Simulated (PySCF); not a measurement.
Gas-phase reaction: 3 (CH₃)₂NH ⇌ NH + 2 NH₃ + 2 C₃H₇ (i-propyl)

Energies from PySCF, thermal terms from the rigid-rotor harmonic-oscillator model, ideal gas at 1 bar. † marks an energy on the PBE0/def2-TZVP geometry and frequencies; other levels use their own. 6-31G* has spherical d functions here. Open shells (unrestricted): NH (multiplicity 3), C₃H₇ (i-propyl) (multiplicity 2); the rest are closed-shell singlets. B3LYP is the form with VWN-RPA correlation. The harmonic model lacks anharmonicity and excited electronic states, which grow with temperature; levels with a mode under 35 cm⁻¹ are left out. Internal rotation in (CH₃)₂NH, C₃H₇ (i-propyl) is treated as a harmonic vibration of one conformer, which makes the entropy rough.

| level | ΔE electronic, kJ | ΔH°(298 K), kJ | ΔS°(298 K), J/K | ΔG°(1800 K), kJ |
|---|---|---|---|---|
| B3LYP/6-31G* | 574 | 526 | 339 | -111 |
| HF/def2-TZVP† | 271 | 224 | 340 | -414 |
| PBE/def2-SVP | 602 | 557 | 341 | -80 |
| PBE/def2-TZVP† | 550 | 503 | 340 | -135 |
| r2SCAN/def2-TZVP† | 495 | 448 | 340 | -190 |
| LDA/def2-TZVP† | 709 | 662 | 340 | 24 |
| ωB97M-V/def2-TZVP† | 552 | 505 | 340 | -133 |
| ωB97X-V/def2-TZVP† | 562 | 515 | 340 | -123 |
ΔH° is lowest at HF/def2-TZVP† and highest at LDA/def2-TZVP†. No reference value is set beside these.
